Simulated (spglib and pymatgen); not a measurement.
This cell was written in a non-standard basis with a shifted origin.

```cif
data_C12Al6Zr8
_chemical_formula_sum 'Al6 C12 Zr8'
_space_group_name_H-M_alt 'P 1'
_space_group_IT_number 1
_cell_length_a 33.20614
_cell_length_b 5.79762
_cell_length_c 3.34726
_cell_angle_alpha 150.000
_cell_angle_beta 87.111
_cell_angle_gamma 95.008
loop_
_space_group_symop_operation_xyz
  'x, y, z'
loop_
_atom_site_label
_atom_site_type_symbol
_atom_site_fract_x
_atom_site_fract_y
_atom_site_fract_z
_atom_site_occupancy
Al1 Al 0.95168 0.01375 0.07907 1
Al2 Al 0.33028 0.72568 0.45767 1
Al3 Al 0.83028 0.89235 0.95767 1
Al4 Al 0.89098 0.28638 0.01837 1
Al5 Al 0.45168 0.84708 0.57907 1
Al6 Al 0.39098 0.45305 0.51837 1
C1 C 0.05778 0.11985 0.18517 1
C2 C 0.22418 0.61958 0.35157 1
C3 C 0.55778 0.95318 0.68517 1
C4 C 0.30948 0.37155 0.43687 1
C5 C 0.39098 0.78638 0.51837 1
C6 C 0.47248 0.53455 0.59987 1
C7 C 0.72418 0.78625 0.85157 1
C8 C 0.80948 0.20488 0.93687 1
C9 C 0.89098 0.95305 0.01837 1
C10 C 0.64098 0.36972 0.76837 1
C11 C 0.97248 0.36788 0.09987 1
C12 C 0.14098 0.86972 0.26837 1
Zr1 Zr 0.10088 0.49628 0.22827 1
Zr2 Zr 0.18108 0.24315 0.30847 1
Zr3 Zr 0.26178 0.99052 0.38917 1
Zr4 Zr 0.60088 0.66295 0.72827 1
Zr5 Zr 0.68108 0.07648 0.80847 1
Zr6 Zr 0.76178 0.49052 0.88917 1
Zr7 Zr 0.02018 0.74892 0.14757 1
Zr8 Zr 0.52018 0.24892 0.64757 1
```

Question: Determine the space group and list the independent atoms.

Answer: Hexagonal, point group 6/mmm, Pearson symbol hP26; the primitive cell holds 26 atoms. Sites, in one of the equivalent choices of origin:

Space group P6₃/mmc (No. 194); a = b = 3.3473 Å, c = 33.0370 Å, α = β = 90.00°, γ = 120.00°

```
atom  site  symmetry       x       y       z
----  ----  --------  ------  ------  ------
Zr      4f       3m.  0.3333  0.6667  0.0401
Zr      4e       3m.  0.0000  0.0000  0.1208
Al      4f       3m.  0.6667  0.3333  0.1893
Al      2c      -6m2  0.3333  0.6667  0.2500
C       4f       3m.  0.6667  0.3333  0.0832
C       4f       3m.  0.3333  0.6667  0.1685
C       2d      -6m2  0.6667  0.3333  0.2500
C       2a      -3m.  0.0000  0.0000  0.0000
```

The structure is the DFT-relaxed one (GGA, GGA+U or r2SCAN) of Materials Project entry mp-569326. Analysis: spglib and pymatgen, 0.01 Å.
